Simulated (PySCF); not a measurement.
Gas-phase reaction: SnCl4 → SnCl2 + 2 Cl

Energies from PySCF, thermal terms from the rigid-rotor harmonic-oscillator model, ideal gas at 1 bar. † marks an energy on the PBE0/def2-TZVP geometry and frequencies. MP2 and CCSD(T) freeze the core. Open shells (unrestricted): Cl (multiplicity 2, electronic degeneracy 6); the rest are closed-shell singlets. Spin-orbit splitting is ignored; it lowers the true energy and changes the entropy of Cl. B3LYP is the form with VWN-RPA correlation. Sn: scalar-relativistic def2 core potential, no spin-orbit coupling. MP2 isn't extrapolated to the basis-set limit; its ΔH°(298 K) is 521.5 kJ in def2-SVP and 544.1 kJ in def2-TZVPP. CCSD(T) isn't extrapolated to the basis-set limit; its ΔH°(298 K) is 484.0 kJ in def2-SVP and 512.7 kJ in def2-TZVPP. The harmonic model lacks anharmonicity and excited electronic states, which grow with temperature; levels with a mode under 35 cm⁻¹ are left out. Soft modes under 120 cm⁻¹ make the harmonic entropy rough for SnCl4, SnCl2.

| level | ΔE electronic, kJ | ΔH°(298 K), kJ | ΔS°(298 K), J/K | ΔG°(1800 K), kJ |
|---|---|---|---|---|
| B3LYP/def2-TZVP† | 473 | 469 | 274 | -15 |
| BLYP/def2-TZVP† | 454 | 450 | 274 | -34 |
| CCSD(T)/def2-SVP† | 488 | 484 | 274 | 0 |
| CCSD(T)/def2-TZVPP† | 517 | 513 | 274 | 29 |
| HF/def2-TZVP† | 383 | 378 | 274 | -105 |
| MP2/def2-SVP† | 526 | 522 | 274 | 38 |
| MP2/def2-TZVPP† | 548 | 544 | 274 | 61 |
| r2SCAN/def2-TZVP† | 538 | 534 | 274 | 50 |
| LDA/def2-TZVP† | 625 | 620 | 274 | 137 |
| ωB97M-V/def2-TZVP† | 541 | 537 | 274 | 53 |
| ωB97X-V/def2-TZVP† | 544 | 540 | 274 | 56 |
ΔH° is lowest at HF/def2-TZVP† and highest at LDA/def2-TZVP†. No reference value is set beside these.
